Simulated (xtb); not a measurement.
Conformational energy of C₁₅H₁₂S, SMILES Cc1ccsc1-c1cccc2ccccc12. Scanned: dihedral S5–C6–C7–C8; all other coordinates were relaxed at GFN2-xTB. Points at φ and −φ are mirror images.

Geometry of the scan point at 45° (Å):
```
28

C     -2.3668     1.1350     0.9218
C     -2.4628     0.3237    -0.3301
C     -3.5686     0.4331    -1.2126
C     -3.4333    -0.3077    -2.3387
S     -1.9425    -1.1604    -2.3708
C     -1.5038    -0.5323    -0.8045
C     -0.1940    -0.8596    -0.2536
C      0.9160    -0.7740    -1.0652
C      2.2000    -1.0191    -0.5680
C      2.3774    -1.3620     0.7432
C      1.2662    -1.5318     1.5941
C      1.4226    -1.9477     2.9336
C      0.3365    -2.1796     3.7286
C     -0.9576    -2.0272     3.2092
C     -1.1424    -1.6044     1.9225
C     -0.0428    -1.3114     1.0888
H     -3.1072     0.8098     1.6527
H     -1.3793     1.0540     1.3674
H     -2.5648     2.1814     0.6917
H     -4.4238     1.0521    -1.0050
H     -4.1140    -0.4071    -3.1606
H      0.7942    -0.4759    -2.0968
H      3.0486    -0.9214    -1.2289
H      3.3678    -1.5293     1.1417
H      2.4240    -2.0926     3.3138
H      0.4652    -2.5006     4.7520
H     -1.8098    -2.2537     3.8334
H     -2.1395    -1.5138     1.5207
```

Level of theory: GFN1-xTB // GFN2-xTB (xtb).

Scanned values (°): -165, -150, -135, -120, -105, -90, -75, -60, -45, -30, -15, 0, 15, 30, 45, 60, 75, 90, 105, 120, 135, 150, 165, 180.

### Question
Locate the minima and the barriers on this grid.

### Answer
Lower than their neighbours: -120° (0.0 mEh), -60° (0.2 mEh), 60° (0.2 mEh), 120° (0.0 mEh). Higher than their neighbours: -90° (1.4 mEh), 0° (13.6 mEh), 90° (1.4 mEh), 180° (11.8 mEh). The whole profile spans 13.6 mEh.
